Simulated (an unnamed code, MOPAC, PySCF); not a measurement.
Gas-phase reaction in SMILES: C(CF)C + 3 [H][H] (H2) → 3 C (CH4) + F (HF)

Property: energy of full hydrogenation (enthalpy at 298 K), in kcal/mol. Terms: six Cartesian d functions in 6-31G* and its kin unless marked 5d; dispersion terms only where a functional's name holds one; PM7 with its own dispersion and hydrogen-bond terms; non-relativistic; valence correlation only; LANL2DZ all-electron up to Ne; no spin-orbit coupling; 6-311+G** with 5d. Basis-set limits of correlation are two-point, X^-3; Hartree-Fock from the larger set. The bracket is a focal-point correction in the basis named. Ab initio and DFT rows: single points at B3LYP-D3(BJ) geometries (unnamed code), with unscaled harmonic terms from B3LYP/6-31G* (unnamed code) at its own minima. Semi-empirical rows: MOPAC heats of formation at their own minima for 298 K.

Measured values: Active Thermochemical Tables 1.112 (ions: stationary electron), as tabulated in the package chemicals; CRC Handbook, as tabulated in the package chemicals; they hold spin-orbit and core effects, anharmonicity and other conformers. 

Value to compare with, the measured value: -50.3 kcal/mol.

| level | program | energy of full hydrogenation (enthalpy at 298 K) (kcal/mol) | error |
|---|---|---|---|
| PM7 | MOPAC | 54.7 | 105.0 |
| MNDO | MOPAC | -27.7 | 22.6 |
| HF/3-21G | unnamed code | -48.2 | 2.1 |
| HF/6-311+G** | unnamed code | -55.5 | -5.2 |
| PBE/LANL2DZ | unnamed code | -48.5 | 1.8 |
| PBE/6-311+G** | unnamed code | -48.4 | 1.9 |
| BP86/6-31G* (5d) | PySCF | -35.5 | 14.8 |
| B3LYP/3-21G | unnamed code | -32.2 | 18.1 |
| B3LYP/6-31G | unnamed code | -43.2 | 7.1 |
| B3LYP/6-31+G* | unnamed code | -46.9 | 3.4 |
| M06-2X/6-31G* (5d) | PySCF | -36.6 | 13.7 |
| MP2/6-311+G** | unnamed code | -48.4 | 1.9 |
| B3PW91/6-31G* (5d) | PySCF | -40.3 | 10.0 |
| wB97X-V/def2-TZVPD | unnamed code | -45.2 | 5.1 |
| RI-MP2/CBS(aug-cc-pVTZ,aug-cc-pVQZ)+[CCSD(T)-MP2]/aug-cc-pVTZ | unnamed code | -48.1 | 2.2 |

Among the 13 habitual levels, PM7 lies farthest from the measured value (105.0 kcal/mol); 12 of 13 lie above it, and their mean absolute error is 16.0 kcal/mol, the median 7.1. One case shows no general order.

The levels are drawn from those run, B3LYP/6-31G* more often than the rest, none by its result; left out are runs that failed, that the program found above a lower state of the same kind, or whose <S^2> lies over 0.5 above the pure value.
